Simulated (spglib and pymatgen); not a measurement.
Space group Fm-3m (No. 225); a = b = c = 10.5684 Å, α = β = γ = 90.00°

```csv
atom,site,symmetry,x,y,z
In,8c,-43m,0.2500,0.2500,0.2500
Co,4a,m-3m,0.0000,0.0000,0.0000
Co,32f,.3m,0.3865,0.3865,0.3865
Co,48h,m.m2,0.0000,0.1674,0.1674
B,24e,4m.m,0.0000,0.0000,0.2763
```

Primitive lattice vectors (Å):
```
0.0000  5.2842  5.2842
5.2842  0.0000  5.2842
5.2842  5.2842  0.0000
```

**Question.** Compute the reciprocal basis b1, b2, b3 (a_i·b_j = 2π δ_ij).

**Answer.** rows in 1/Å:
```
-0.5945   0.5945   0.5945
 0.5945  -0.5945   0.5945
 0.5945   0.5945  -0.5945
```

Zone volume 0.8406 Å⁻³.

**Question.** Reduce the Γ-centred 8×8×8 Monkhorst–Pack mesh by symmetry and time reversal: how many points are left?

**Answer.** 29 of 512.

**Question.** Which high-symmetry points and path would a band plot use?

**Answer.** One answer among several that fit: the path of Hinuma et al. (seekpath, lattice type cF2): Γ–X, X–U, K–Γ, Γ–L, L–W, W–X.

```tsv
point	k1	k2	k3
Γ	0.0000	0.0000	0.0000
X	0.5000	0.0000	0.5000
U	0.6250	0.2500	0.6250
K	0.3750	0.3750	0.7500
L	0.5000	0.5000	0.5000
W	0.5000	0.2500	0.7500
```

The structure is the DFT-relaxed one (GGA, GGA+U or r2SCAN) of Materials Project entry mp-1194164. By spglib and pymatgen, symprec 0.01 Å.
